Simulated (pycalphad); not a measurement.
CALPHAD calculation (pycalphad, COST 507 light-alloy database (1999)), 1 atm. The database dates from 1999; later assessments differ in places, in temperatures and in the compounds included. Amounts are mole fractions of atoms.

**Question.** Give the equilibrium state of Mg-24.65Zn (at.%) at 77 °C.

**Answer.** 
```
T = 350.00 K, P = 101325 Pa, N = 1 mol of atoms
G = -16420 J/mol, H = -3156 J/mol, S = 37.90 J/(mol K)  (SER reference)
chemical potentials (J/mol): Mg -11551, Zn -31305
phase             fraction      x(Mg)      x(Zn)
HCP_A3              0.5291     0.9969     0.0031
MGZN                0.4709     0.4800     0.5200
```

**Question.** Give the equilibrium state of Mg-24.65Zn (at.%) at 352 °C.

**Answer.** LIQUID, fraction 0.857, with 28.3 Zn at.%; HCP_A3, fraction 0.143, with 2.9 Zn at.%.

Database names, with the compositions (at.%) that they take in these runs: MGZN: Zn 52 Mg 48. HCP_A3 is hcp.
